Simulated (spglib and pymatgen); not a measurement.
Space group I4/mcm (No. 140); a = 8.141 Å, b = 8.141 Å, c = 6.425 Å, α = 90.00°, β = 90.00°, γ = 90.00°

| atom | site | symmetry | x | y | z |
|---|---|---|---|---|---|
| In | 4a | 422 | 0.0000 | 0.0000 | 0.2500 |
| Ga | 4b | -42m | 0.0000 | 0.5000 | 0.2500 |
| Se | 8h | m.2m | 0.3377 | 0.1623 | 0.0000 |

What layers does a cut along (110) meet, and what is the surface unit cell?

Surface mesh 6.425 Å × 6.592 Å, angle 119.2°, area 36.99 Å². The stacking repeats (up to a lateral shift) every 5.757 Å. Layers (atoms within 0.1 Å grouped), per mesh:

| layer | height (Å) | atoms | gap to next (Å) |
|---|---|---|---|
| 1 | 0.00 | Se2 Ga2 | 1.87 |
| 2 | 1.87 | Se | 1.01 |
| 3 | 2.88 | In2 | 1.01 |
| 4 | 3.89 | Se | 1.87 |

Coordinates from mp-1095059 of the Materials Project (computed, not measured). (spglib and pymatgen; tolerance 0.01 Å.)
